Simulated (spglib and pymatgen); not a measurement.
## Ce$_{11}$(Ni$_{2}$Ge$_{3}$)$_{2}$ in C2/m

Space group C2/m (No. 12); a = 17.831 Å, b = 4.231 Å, c = 13.690 Å, α = 90.00°, β = 107.30°, γ = 90.00°

```tsv
atom	site	symmetry	x	y	z
Ce	4i	m	0.0964	0.0000	0.2830
Ce	4i	m	0.4499	0.0000	0.3721
Ce	4i	m	0.2162	0.0000	0.5998
Ce	4i	m	0.1424	0.0000	0.8486
Ce	4i	m	0.1584	0.5000	0.0927
Ce	2a	2/m	0.0000	0.0000	0.0000
Ni	4i	m	0.0600	0.0000	0.4751
Ni	4i	m	0.2478	0.0000	0.0493
Ge	4i	m	0.2628	0.0000	0.2364
Ge	4i	m	0.3710	0.0000	0.5491
Ge	4i	m	0.4857	0.0000	0.1512
```

Problem. List all atoms of the conventional cell.

Solution. 42 atoms, in fractional coordinates:

```json
[
 {"atom": "Ce", "x": "0.0964", "y": "0.0000", "z": "0.2830"},
 {"atom": "Ce", "x": "0.4036", "y": "0.5000", "z": "0.7170"},
 {"atom": "Ce", "x": "0.5964", "y": "0.5000", "z": "0.2830"},
 {"atom": "Ce", "x": "0.9036", "y": "0.0000", "z": "0.7170"},
 {"atom": "Ce", "x": "0.0501", "y": "0.5000", "z": "0.6279"},
 {"atom": "Ce", "x": "0.4499", "y": "0.0000", "z": "0.3721"},
 {"atom": "Ce", "x": "0.5501", "y": "0.0000", "z": "0.6279"},
 {"atom": "Ce", "x": "0.9499", "y": "0.5000", "z": "0.3721"},
 {"atom": "Ce", "x": "0.2162", "y": "0.0000", "z": "0.5998"},
 {"atom": "Ce", "x": "0.2838", "y": "0.5000", "z": "0.4002"},
 {"atom": "Ce", "x": "0.7162", "y": "0.5000", "z": "0.5998"},
 {"atom": "Ce", "x": "0.7838", "y": "0.0000", "z": "0.4002"},
 {"atom": "Ce", "x": "0.1424", "y": "0.0000", "z": "0.8486"},
 {"atom": "Ce", "x": "0.3576", "y": "0.5000", "z": "0.1514"},
 {"atom": "Ce", "x": "0.6424", "y": "0.5000", "z": "0.8486"},
 {"atom": "Ce", "x": "0.8576", "y": "0.0000", "z": "0.1514"},
 {"atom": "Ce", "x": "0.1584", "y": "0.5000", "z": "0.0927"},
 {"atom": "Ce", "x": "0.3416", "y": "0.0000", "z": "0.9073"},
 {"atom": "Ce", "x": "0.6584", "y": "0.0000", "z": "0.0927"},
 {"atom": "Ce", "x": "0.8416", "y": "0.5000", "z": "0.9073"},
 {"atom": "Ce", "x": "0.0000", "y": "0.0000", "z": "0.0000"},
 {"atom": "Ce", "x": "0.5000", "y": "0.5000", "z": "0.0000"},
 {"atom": "Ni", "x": "0.0600", "y": "0.0000", "z": "0.4751"},
 {"atom": "Ni", "x": "0.4400", "y": "0.5000", "z": "0.5249"},
 {"atom": "Ni", "x": "0.5600", "y": "0.5000", "z": "0.4751"},
 {"atom": "Ni", "x": "0.9400", "y": "0.0000", "z": "0.5249"},
 {"atom": "Ni", "x": "0.2478", "y": "0.0000", "z": "0.0493"},
 {"atom": "Ni", "x": "0.2522", "y": "0.5000", "z": "0.9507"},
 {"atom": "Ni", "x": "0.7478", "y": "0.5000", "z": "0.0493"},
 {"atom": "Ni", "x": "0.7522", "y": "0.0000", "z": "0.9507"},
 {"atom": "Ge", "x": "0.2372", "y": "0.5000", "z": "0.7636"},
 {"atom": "Ge", "x": "0.2628", "y": "0.0000", "z": "0.2364"},
 {"atom": "Ge", "x": "0.7372", "y": "0.0000", "z": "0.7636"},
 {"atom": "Ge", "x": "0.7628", "y": "0.5000", "z": "0.2364"},
 {"atom": "Ge", "x": "0.1290", "y": "0.5000", "z": "0.4509"},
 {"atom": "Ge", "x": "0.3710", "y": "0.0000", "z": "0.5491"},
 {"atom": "Ge", "x": "0.6290", "y": "0.0000", "z": "0.4509"},
 {"atom": "Ge", "x": "0.8710", "y": "0.5000", "z": "0.5491"},
 {"atom": "Ge", "x": "0.0143", "y": "0.5000", "z": "0.8488"},
 {"atom": "Ge", "x": "0.4857", "y": "0.0000", "z": "0.1512"},
 {"atom": "Ge", "x": "0.5143", "y": "0.0000", "z": "0.8488"},
 {"atom": "Ge", "x": "0.9857", "y": "0.5000", "z": "0.1512"}
]
```

Structure: Materials Project mp-1213990, relaxed with DFT. Analysis: spglib and pymatgen, 0.01 Å.
